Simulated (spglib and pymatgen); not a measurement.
```yaml
crystal:
  lattice:
    - [5.83856, 0.00000, 0.00000]
    - [0.00000, 17.47542, 0.00000]
    - [0.00000, 0.00000, 3.46923]
  atoms:
    - { symbol: Cs, position: [0.00000, 0.50000, 0.00000] }
    - { symbol: Cs, position: [0.50000, 0.00000, 0.50000] }
    - { symbol: Nb, position: [0.99977, 0.74990, 0.00000] }
    - { symbol: Nb, position: [0.00023, 0.25010, 0.00000] }
    - { symbol: Nb, position: [0.49977, 0.75010, 0.50000] }
    - { symbol: Nb, position: [0.50023, 0.24990, 0.50000] }
    - { symbol: S, position: [0.16565, 0.66200, 0.50000] }
    - { symbol: S, position: [0.83435, 0.33800, 0.50000] }
    - { symbol: S, position: [0.66565, 0.83800, 0.00000] }
    - { symbol: S, position: [0.33435, 0.16200, 0.00000] }
    - { symbol: S, position: [0.66315, 0.66193, 0.00000] }
    - { symbol: S, position: [0.33685, 0.33807, 0.00000] }
    - { symbol: S, position: [0.16315, 0.83807, 0.50000] }
    - { symbol: S, position: [0.83685, 0.16193, 0.50000] }
```

### Question
Write the same structure as an XYZ file.

### Answer

```xyz
14
Lattice="5.8386 0.0000 0.0000 0.0000 17.4754 0.0000 0.0000 0.0000 3.4692" Properties=species:S:1:pos:R:3 pbc="T T T"
Cs     0.0000     8.7377     0.0000
Cs     2.9193     0.0000     1.7346
Nb     5.8372    13.1048     0.0000
Nb     0.0013     4.3706     0.0000
Nb     2.9179    13.1083     1.7346
Nb     2.9206     4.3671     1.7346
S      0.9672    11.5687     1.7346
S      4.8714     5.9067     1.7346
S      3.8864    14.6444     0.0000
S      1.9521     2.8310     0.0000
S      3.8718    11.5675     0.0000
S      1.9667     5.9079     0.0000
S      0.9526    14.6456     1.7346
S      4.8860     2.8298     1.7346
```

The structure is the DFT-relaxed one (GGA, GGA+U or r2SCAN) of Materials Project entry mp-1229211. Analysis: spglib and pymatgen, 0.01 Å.
